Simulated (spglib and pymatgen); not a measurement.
Space group Cmcm (No. 63); a = 3.9049 Å, b = 17.6848 Å, c = 5.6658 Å, α = 90.00°, β = 90.00°, γ = 90.00°

```csv
atom,site,symmetry,x,y,z
Pr,4c,m2m,0.0000,0.0861,0.7500
Pr,4c,m2m,0.0000,0.2279,0.2500
Mg,4c,m2m,0.0000,0.5700,0.2500
```

All Pr atoms are moved by 0.15 Å along [110], the rest is kept.

Question: Give the symmetry of the changed crystal and its independent sites.

Answer: Monoclinic, point group m (order 2, from 8), Pearson symbol mP6. Sites in one of the equivalent settings:

Space group Pm (No. 6); a = 3.905 Å, b = 5.666 Å, c = 9.055 Å, α = γ = 90.00°, β = 102.45°

| atom | site | symmetry | x | y | z |
|---|---|---|---|---|---|
| Pr | 1a | m | 0.0861 | 0.0000 | 0.1556 |
| Pr | 1b | m | 0.9139 | 0.5000 | 0.8113 |
| Pr | 1a | m | 0.7721 | 0.0000 | 0.5277 |
| Pr | 1b | m | 0.2279 | 0.5000 | 0.4392 |
| Mg | 1a | m | 0.4300 | 0.0000 | 0.8600 |
| Mg | 1b | m | 0.5700 | 0.5000 | 0.1400 |

Structure: Materials Project mp-1186685, relaxed with DFT. Analysis: spglib and pymatgen, 0.01 Å.
